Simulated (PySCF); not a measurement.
Gas-phase reaction: Cl + HCl + C = CHCl2

Energies from PySCF, thermal terms from the rigid-rotor harmonic-oscillator model, ideal gas at 1 bar. † marks an energy on the PBE0/def2-TZVP geometry and frequencies; other levels use their own. 6-31G* has spherical d functions here. Open shells (unrestricted): Cl (multiplicity 2), C (multiplicity 3), CHCl2 (multiplicity 2); the rest are closed-shell singlets. Spin-orbit splitting is ignored; it lowers the true energy and changes the entropy of Cl, C. B3LYP is the form with VWN-RPA correlation. CHCl2: computed as isolated molecules; such fragments, hydroxides, amides, oligomers or adducts are transient or little studied in the gas.

PBE/def2-SVP gives ΔH°(298 K) = -737 kJ.

Question: What do ωB97X-V/def2-TZVP†, B3LYP/6-31G*, HF/6-31G* give?

Answer: ωB97X-V/def2-TZVP†: -674 kJ; B3LYP/6-31G*: -659 kJ; HF/6-31G*: -427 kJ. For scale, ΔH°(298 K) is -737 kJ at this level, -671 kJ at ωB97M-V/def2-TZVP†, and runs from -886 to -426 kJ over the 20 levels computed († marks an energy on the PBE0/def2-TZVP geometry).
